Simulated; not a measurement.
System: C2H2Cl2 (charge 0, singlet). SMILES: C=C(Cl)Cl
Geometry: optimised at B3LYP-D3(BJ)/def2-TZVP.

Atomisation energy built up term by term with the program (kcal/mol; UHF references for open shells; valence terms freeze the core; atomic spin-orbit terms are left out). Basis-set limits of correlation are two-point, X^-3; Hartree-Fock from the larger set.

The Hartree-Fock reference is unstable (checked in the largest basis), which strains HF and MP2. 

```
term                                            basis  kcal/mol
-----------------------  ----------------------------  --------
Hartree-Fock                              cc-pV(Q+d)Z    363.90
CCSD correlation         CBS(cc-pV(T+d)Z,cc-pV(Q+d)Z)    141.05
(T)                      CBS(cc-pV(T+d)Z,cc-pV(Q+d)Z)     14.04
core correlation                            cc-pwCVTZ      2.65
scalar relativity (X2C)    cc-pVTZ-DK against cc-pVTZ     -0.70
sum: De                                                   520.9
```

(T) makes 2.7 % of the CCSD(T) atomisation energy; under 5 % is typical of single-reference molecules.
